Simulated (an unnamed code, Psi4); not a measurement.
The Psi4 input:
```
memory 2 GB

molecule {
0 1
Al    1.55620752   -0.01473727    0.00364963
Al   -1.55620752    0.01473727   -0.00364963
Cl    0.01456879    1.54563243    0.02913942
H     2.25190098   -0.04718921    1.37716227
H     2.25882487    0.00447267   -1.36658368
Cl   -0.01456879   -1.54563243   -0.02913942
H    -2.25882487   -0.00447267    1.36658368
H    -2.25190098    0.04718921   -1.37716227
}

set {
  basis cc-pvdz
  freeze_core true
  mp2_type conv
  scf_type pk
  puream true
  d_convergence 1e-8
}

energy('mp2')
print_variables()
```

**Question.** Write the same job for the unnamed code.

**Answer.** This is not unique; one that fits is 
Input for the unnamed code:
```yaml
crystal:
  periodic: [false, false, false]
  atoms:
    - {symbol: Al, position_ang: [1.55620752, -0.01473727, 0.00364963]}
    - {symbol: Al, position_ang: [-1.55620752, 0.01473727, -0.00364963]}
    - {symbol: Cl, position_ang: [0.01456879, 1.54563243, 0.02913942]}
    - {symbol: H, position_ang: [2.25190098, -0.04718921, 1.37716227]}
    - {symbol: H, position_ang: [2.25882487, 0.00447267, -1.36658368]}
    - {symbol: Cl, position_ang: [-0.01456879, -1.54563243, -0.02913942]}
    - {symbol: H, position_ang: [-2.25882487, -0.00447267, 1.36658368]}
    - {symbol: H, position_ang: [-2.25190098, 0.04718921, -1.37716227]}
basis:
  gaussian:
    orbitals: cc-pVDZ
magnetization: {spin_polarized: false}
correlation: {method: mp2, electrons: outside_noble_gas}
accuracy: high
```

Both were run: Psi4 gave -1405.717312 Eh and the unnamed code -1405.717312 Eh, 0.000 mEh apart.
